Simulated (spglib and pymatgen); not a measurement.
## La(Sb3Ru)4 structure problem

An unreduced description of a crystal follows.

```yaml
crystal:
  lattice:
    - [-4.58201, -9.82286, -7.54200]
    - [6.36797, -4.54314, 2.04833]
    - [4.25811, -12.34845, 1.93633]
  atoms:
    - { symbol: La, position: [0.65190, 0.78974, 0.37075] }
    - { symbol: Ru, position: [0.15190, 0.28974, 0.87075] }
    - { symbol: Ru, position: [0.15190, 0.28974, 0.37075] }
    - { symbol: Ru, position: [0.65190, 0.28974, 0.37075] }
    - { symbol: Ru, position: [0.65190, 0.28974, 0.87075] }
    - { symbol: Sb, position: [0.15170, 0.78934, 0.71239] }
    - { symbol: Sb, position: [0.49334, 0.79014, 0.87055] }
    - { symbol: Sb, position: [0.46922, 0.42438, 0.39487] }
    - { symbol: Sb, position: [0.99314, 0.15510, 0.84683] }
    - { symbol: Sb, position: [0.83458, 0.15510, 0.34663] }
    - { symbol: Sb, position: [0.81046, 0.42438, 0.55343] }
    - { symbol: Sb, position: [0.15210, 0.79014, 0.02911] }
    - { symbol: Sb, position: [0.49334, 0.15510, 0.18807] }
    - { symbol: Sb, position: [0.99314, 0.78934, 0.52971] }
    - { symbol: Sb, position: [0.31066, 0.42438, 0.89467] }
    - { symbol: Sb, position: [0.81046, 0.78934, 0.87095] }
    - { symbol: Sb, position: [0.31066, 0.79014, 0.21179] }
```

Problem. Reduce this cell to its standard setting and name the space group.

Solution. Cubic, point group m-3, Pearson symbol cI34; the primitive cell holds 17 atoms. Sites, in one of the equivalent choices of origin:

Space group Im-3 (No. 204); a = b = c = 9.337 Å, α = β = γ = 90.00°

```csv
atom,site,symmetry,x,y,z
La,2a,m-3.,0.0000,0.0000,0.0000
Sb,24g,m..,0.0000,0.1586,0.3412
Ru,8c,.-3.,0.2500,0.2500,0.2500
```

Coordinates from mp-1188603 of the Materials Project (computed, not measured). (spglib and pymatgen; tolerance 0.01 Å.)
